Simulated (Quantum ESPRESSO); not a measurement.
## Quick settings and what they miss: YPt2 (P1, 6 atoms in the cell)

Self-consistent single point.

```xyz
6
Lattice="0.0000 3.8254 3.8254 3.8254 0.0000 3.8254 3.8254 3.8254 0.0000" Properties=species:S:1:pos:R:3 pbc="T T T"
Y      3.7760     3.8250     3.8429
Y      5.7732     5.7973     5.7160
Pt     0.9877     2.8430     2.8803
Pt     2.8485     2.8251     0.9637
Pt     2.8935     0.9174     2.9038
Pt     0.9353     1.0064     0.9077
```

Computed with PBEsol, PSlibrary PAW (PBE) pseudopotentials (plane waves; Quantum ESPRESSO).

Base settings: ecutwfc = 45 Ry; ecutrho = 450 Ry; occupations = smearing; smearing = gauss; degauss = 0.0073499 Ry; input_dft = pbesol; potentials = {Y: Y.pbe-spn-kjpaw_psl.1.0.0.UPF, Pt: Pt.pbe-n-kjpaw_psl.1.0.0.UPF}; K_POINTS = automatic 4 4 4 0 0 0; conv_thr = 1e-10 Ry; mixing_beta = 0.5.

Tight run (finer mesh or higher cutoff; not a proven limit): ecutwfc: 45 Ry → 63 Ry; ecutrho: 450 Ry → 630 Ry; conv_thr: 1e-10 Ry → 7.3e-11 Ry; K_POINTS: automatic 4 4 4 0 0 0 → automatic 6 6 6 0 0 0. It gave Fermi level (on the code's own zero) 15.32 eV; pressure -2.82 GPa; largest force (vector length) 1.124 eV/Å.

Quick runs, as changes from the base:
- A: the base itself
- B: ecutwfc: 45 Ry → 36 Ry; ecutrho: 450 Ry → 360 Ry; smearing: gauss → cold; degauss: 0.0073499 Ry → 0.036749 Ry; K_POINTS: automatic 4 4 4 0 0 0 → automatic 2 2 2 1 1 1
- C: ecutwfc: 45 Ry → 31 Ry; ecutrho: 450 Ry → 310 Ry; smearing: gauss → fd; degauss: 0.0073499 Ry → 0.019992 Ry; K_POINTS: automatic 4 4 4 0 0 0 → automatic 4 4 4 1 1 1
- D: ecutwfc: 45 Ry → 27 Ry; ecutrho: 450 Ry → 270 Ry; smearing: gauss → cold; degauss: 0.0073499 Ry → 0.019992 Ry; K_POINTS: automatic 4 4 4 0 0 0 → automatic 1 1 1 1 1 1
- E: ecutwfc: 45 Ry → 22 Ry; ecutrho: 450 Ry → 220 Ry; K_POINTS: automatic 4 4 4 0 0 0 → automatic 4 4 4 1 1 1
- F: conv_thr: 1e-10 Ry → 7.3e-06 Ry

Energies are extrapolated to zero smearing width, which holds to low order in the width alone (under cold and Methfessel-Paxton smearing the free energy itself is taken).

Dashes: pressure of F, not trusted under this conv_thr with d or f elements.

The count of work is k-points × plane waves × bands × iterations; it is no time. Core times come from one kind of shared machine and are given to one figure; runs under 30 s give none.

The starting cell comes from a database of computed structures (which also holds hypothetical and non-ambient phases and stackings), without a prior relaxation at this level. Its atoms were displaced at random from the sites of space group no. 227. Spin polarisation is off. In the base run, forces exceed 1 eV/Å.

```tsv
run	energy less tight (meV/atom)	pressure less tight (GPa)	largest miss in a force vector (eV/Å)	count of work / tight	core time / tight (rough)
A	0.0	0.03	0.066	0.17	0.2
B	31.6	-0.14	0.095	0.055	0.1
C	45.4	-1.05	0.053	0.35	0.4
D	484.3	-0.62	1.412	0.011	0.07
E	329.5	-10.10	0.037	0.21	0.2
F	0.0	–	0.067	0.11	0.2
```

Among the runs at the tight run's level, the energy misses run from 0.0 to 484.3 meV/atom.
